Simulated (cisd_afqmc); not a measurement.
Input (AFQMC/CISD/cc-pV(T+d)Z; cisd_afqmc is a phaseless AFQMC code with CISD trial states that reads the integrals written by the unnamed code): A basis named .json is the Basis Set Exchange file of that set.

Input for the unnamed code:
```python
import cisd_afqmc

open("ham.yaml", "w").write("""\
crystal:
  periodic: [false, false, false]
  atoms:
    - {symbol: Al, position_ang: [-0.00000000, -0.00000000, -0.68384703]}
    - {symbol: F, position_ang: [0.00000000, 0.00000000, 0.98777904]}
basis:
  gaussian:
    orbitals: cc-pV_T+d_Z.json
magnetization: {spin_polarized: false}
correlation: {method: ccsd, electrons: outside_noble_gas, hamiltonian_folder: ham}
""")
rep = cisd_afqmc.dft("ham.yaml")
e_ccsd = rep["correlation"]["coupled_cluster"]["energy"]["hartree"]
out = cisd_afqmc.run("ham", e_ccsd, trial="CISD", walkers=100, populations=8, threads=8, dt=0.005, steps=40, early=24, settle=10, least=32,
    cut=5e-5, rank_cut=2e-4, target=0.0004, seconds=1500, seed=1, memory=17280, gpu=False)
```

Output:

```
orbitals 63, occupied [5], factors 329 of 429, rank of the doubles 133 of 290
E(HF) = -341.472371
E(CCSD) on the cut factors = -341.792129, shift to the whole factors -0.000007
Energy of the trial state on the determinant = -341.792160
  tau behind 7.2 of longer steps, mean of the populations' last blocks
   2.0  -341.80158
   4.0  -341.80178
   6.0  -341.80101
   8.0  -341.80041
blocks 320 (0 outliers left out), error by blocks joined: 1: 0.00027, 2: 0.00033, 4: 0.00034, 8: 0.00032, 16: 0.00031
E(AFQMC/CISD) = -341.80155 +/- 0.00034
```
